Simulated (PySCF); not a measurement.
Excitations are Tamm–Dancoff values on a coarser integration grid. The basis has no diffuse functions, so Rydberg states are missing or too high.

Cartesian coordinates (Å):
```xyz
8

N     -1.0315    -1.1002    -0.5737
In     0.3103     0.3155     0.0924
O     -0.0507     2.2877     0.0809
O      2.2176    -0.0825     0.5657
H     -0.8688    -2.0069    -0.1281
H     -1.9943    -0.8333    -0.3529
H     -0.9657     2.4593    -0.2008
H      2.3831    -1.0397     0.5165
```
Charge 0, spin multiplicity 1.

Task: What total energy, S1 excitation (TDA) and S1–T1 gap (TDA) does PySCF 2.14.0 with PBE-D3(BJ)/def2-TZVP give?

Result: 
| Item | Result |
|---|---|
| total energy | -397.6549 Ha |
| S1 excitation (TDA) | 4.15 eV |
| S1–T1 gap (TDA) | 0.76 eV |
